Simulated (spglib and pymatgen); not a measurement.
La(PdO2)2 in I4₁/a

Space group I4₁/a, origin choice 1 (No. 88); a = 5.934 Å, b = 5.934 Å, c = 10.306 Å, α = 90.00°, β = 90.00°, γ = 90.00°

| atom | site | symmetry | x | y | z |
|---|---|---|---|---|---|
| La | 4b | -4.. | 0.0000 | 0.0000 | 0.5000 |
| Pd | 8c | -1 | 0.0000 | 0.2500 | 0.1250 |
| O | 16f | 1 | 0.2939 | 0.1496 | 0.0485 |

Q: State what symmetry allows for the dielectric, piezoelectric and elastic tensors.

A: 
- Point group = 4/m
- Centre of inversion = yes
- Chiral (Sohncke) group = no
- Spontaneous polarisation = forbidden
- Dielectric tensor = 2 independent; non-zero ε11, ε22, ε33
- Piezoelectric tensor = all zero
- Elastic tensor = 7 independent; non-zero C11, C12, C13, C16, C22, C23, C26, C33, C44, C55, C66

(Cartesian frame: a along x, b in the xy plane; Voigt indices.)

Coordinates from mp-9210 of the Materials Project (computed, not measured). Analysis: spglib and pymatgen, 0.01 Å.
